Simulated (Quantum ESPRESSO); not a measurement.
# Quadrupole interaction in NaLaO2

```
LaNaO2
1.0
    1.84093     1.06286     5.61468
   -1.84093     1.06286     5.61468
    0.00000    -2.12572     5.61468
Na La O
1 1 2
Direct
  0.00000   0.00000   0.00000
  0.50000   0.50000   0.50000
  0.23871   0.23871   0.23871
  0.76129   0.76129   0.76129
```
The cell comes from the Materials Project (a computed structure). It is NaLaO2 in R-3m; whether this form has been observed was not checked. Stability against distortions was not tested. The run has no spin polarisation.

Principal values are ordered |Vxx| ≤ |Vyy| ≤ |Vzz|, η = (Vxx − Vyy)/Vzz, and C_Q = eQVzz/h is given by its size. Cores are frozen. Against all-electron runs on small test molecules, this scheme's |Vzz| missed by −2 to +6 % on O. La had no test against all-electron runs. Spin–orbit coupling is left out, a limit on La.

Quadrupole moments taken as inputs (sizes, barn, from the tables of PySCF and pymatgen): ²³Na 0.104, ¹³⁹La 0.2, ¹⁷O 0.0256.

Q: What do the calculations give at each independent site (field gradients by the PAW reconstruction of the field gradient on a scalar-relativistic PBE ground state (a modified build of Quantum ESPRESSO, JTH datasets), 30 Ha, k-mesh 7×7×7 through Γ)?

A: 
| site | site symmetry | Vzz (10²¹ V/m²) | η_Q | ∣C_Q∣ (MHz) |
|---|---|---|---|---|
| Na (atom 1) | -3m | under 0.2 | – | under 0.49 (²³Na) |
| La (atom 2) | -3m | 17.30 | 0.00 | 83.7 (¹³⁹La) |
| O (atoms 3, 4) | 3m | 1.03 | 0.00 | 0.64 (¹⁷O) |
